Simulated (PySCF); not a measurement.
Gas-phase reaction: SiH2 + H2O ⇌ H2SiO + H2

Energies from PySCF, thermal terms from the rigid-rotor harmonic-oscillator model, ideal gas at 1 bar. † marks an energy on the PBE0/def2-TZVP geometry and frequencies; other levels use their own. MP2 and CCSD(T) freeze the core. 6-31G* has spherical d functions here. All species are closed-shell singlets. B3LYP is the form with VWN-RPA correlation. H2SiO: computed as isolated molecules; such fragments, hydroxides, amides, oligomers or adducts are transient or little studied in the gas. MP2 isn't extrapolated to the basis-set limit; its ΔH°(298 K) is -131.1 kJ in def2-SVP and -148.9 kJ in def2-TZVPP. CCSD(T) isn't extrapolated to the basis-set limit; its ΔH°(298 K) is -103.0 kJ in def2-SVP and -120.5 kJ in def2-TZVPP. The harmonic model lacks anharmonicity and excited electronic states, which grow with temperature; levels with a mode under 35 cm⁻¹ are left out. Warning, large T1 diagnostic: H2SiO (CCSD(T)/def2-TZVPP†).

ΔH° and ΔS° at 298 K: B3LYP/def2-TZVP† -135 kJ, -31 J/K; CCSD(T)/def2-TZVPP† -121 kJ, -31 J/K; HF/6-31G* -94 kJ, -32 J/K; MP2/def2-TZVPP† -149 kJ, -31 J/K.

Question: With the heat capacities included, give log10 K (1 bar) at 600, 800, 1200, 1600, 2000 K from B3LYP/def2-TZVP†, CCSD(T)/def2-TZVPP†, HF/6-31G*, MP2/def2-TZVPP†.

Answer: 
| T (K) | B3LYP/def2-TZVP† | CCSD(T)/def2-TZVPP† | HF/6-31G* | MP2/def2-TZVPP† |
|---|---|---|---|---|
| 600 | 10.3 | 9.0 | 6.6 | 11.4 |
| 800 | 7.4 | 6.4 | 4.6 | 8.3 |
| 1200 | 4.6 | 3.9 | 2.7 | 5.1 |
| 1600 | 3.2 | 2.7 | 1.8 | 3.6 |
| 2000 | 2.4 | 2.0 | 1.2 | 2.7 |
